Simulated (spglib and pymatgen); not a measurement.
CeCo9Ge4: a form to analyse

```cif
data_Ce4Co36Ge16
_chemical_formula_sum 'Ce4 Co36 Ge16'
_space_group_name_H-M_alt 'I4/mcm'
_space_group_IT_number 140
_space_group_name_Hall '-I 4 2c'
_cell_length_a 7.86910
_cell_length_b 7.86910
_cell_length_c 11.78939
_cell_angle_alpha 90.000
_cell_angle_beta 90.000
_cell_angle_gamma 90.000
loop_
_atom_site_label
_atom_site_type_symbol
_atom_site_symmetry_multiplicity
_atom_site_Wyckoff_symbol
_atom_site_fract_x
_atom_site_fract_y
_atom_site_fract_z
_atom_site_occupancy
Ce1 Ce 4 a 0.00000 0.00000 0.25000 1
Co1 Co 4 d 0.00000 0.50000 0.00000 1
Co2 Co 16 k 0.19933 0.06596 0.00000 1
Co3 Co 16 l 0.37683 0.12317 0.17795 1
Ge1 Ge 16 l 0.17388 0.32612 0.12543 1
```

Question: List the strongest reflections for neutron radiation (λ = 1.5401 Å).

Answer: Simulated powder pattern, neutron, λ = 1.5401 Å (kinematic, ideal powder, no thermal factors, coherent scattering alone; the 30 strongest lines at most, above 1 %, up to 2θ = 90°):

```json
[
 {"2θ (°)": "22.57", "d (Å)": "3.935", "I/Imax (%)": "21", "hkl": "(200)"},
 {"2θ (°)": "26.40", "d (Å)": "3.372", "I/Imax (%)": "58", "hkl": "(211)"},
 {"2θ (°)": "34.16", "d (Å)": "2.622", "I/Imax (%)": "42", "hkl": "(213)"},
 {"2θ (°)": "34.39", "d (Å)": "2.605", "I/Imax (%)": "24", "hkl": "(114)"},
 {"2θ (°)": "36.05", "d (Å)": "2.488", "I/Imax (%)": "44", "hkl": "(310)"},
 {"2θ (°)": "38.11", "d (Å)": "2.359", "I/Imax (%)": "72", "hkl": "(204)"},
 {"2θ (°)": "39.25", "d (Å)": "2.293", "I/Imax (%)": "39", "hkl": "(312)"},
 {"2θ (°)": "46.30", "d (Å)": "1.959", "I/Imax (%)": "93", "hkl": "(215)"},
 {"2θ (°)": "47.61", "d (Å)": "1.908", "I/Imax (%)": "32", "hkl": "(323)"},
 {"2θ (°)": "47.78", "d (Å)": "1.901", "I/Imax (%)": "43", "hkl": "(314)"},
 {"2θ (°)": "48.25", "d (Å)": "1.884", "I/Imax (%)": "100", "hkl": "(411)"},
 {"2θ (°)": "49.06", "d (Å)": "1.855", "I/Imax (%)": "49", "hkl": "(330)"},
 {"2θ (°)": "53.30", "d (Å)": "1.717", "I/Imax (%)": "22", "hkl": "(413)"},
 {"2θ (°)": "56.15", "d (Å)": "1.636", "I/Imax (%)": "27", "hkl": "(404)"},
 {"2θ (°)": "58.75", "d (Å)": "1.570", "I/Imax (%)": "58", "hkl": "(334)"},
 {"2θ (°)": "60.91", "d (Å)": "1.519", "I/Imax (%)": "22", "hkl": "(217)"},
 {"2θ (°)": "63.01", "d (Å)": "1.474", "I/Imax (%)": "20", "hkl": "(008)"},
 {"2θ (°)": "68.56", "d (Å)": "1.367", "I/Imax (%)": "20", "hkl": "(514)"},
 {"2θ (°)": "69.58", "d (Å)": "1.350", "I/Imax (%)": "22", "hkl": "(530)"},
 {"2θ (°)": "71.91", "d (Å)": "1.312", "I/Imax (%)": "26", "hkl": "(600)"},
 {"2θ (°)": "75.15", "d (Å)": "1.263", "I/Imax (%)": "53", "hkl": "(417)"},
 {"2θ (°)": "76.63", "d (Å)": "1.242", "I/Imax (%)": "34", "hkl": "(525)"},
 {"2θ (°)": "77.70", "d (Å)": "1.228", "I/Imax (%)": "28", "hkl": "(219)"},
 {"2θ (°)": "77.74", "d (Å)": "1.227", "I/Imax (%)": "16", "hkl": "(534)"},
 {"2θ (°)": "79.98", "d (Å)": "1.198", "I/Imax (%)": "25", "hkl": "(604)"},
 {"2θ (°)": "82.07", "d (Å)": "1.173", "I/Imax (%)": "29", "hkl": "(543)"},
 {"2θ (°)": "83.73", "d (Å)": "1.154", "I/Imax (%)": "27", "hkl": "(338)"},
 {"2θ (°)": "84.41", "d (Å)": "1.146", "I/Imax (%)": "60", "hkl": "(624)"},
 {"2θ (°)": "85.94", "d (Å)": "1.130", "I/Imax (%)": "15", "hkl": "(428)"},
 {"2θ (°)": "89.92", "d (Å)": "1.090", "I/Imax (%)": "24", "hkl": "(545)"}
]
```

Coordinates from mp-1194086 of the Materials Project (computed, not measured). (spglib and pymatgen; tolerance 0.01 Å.)
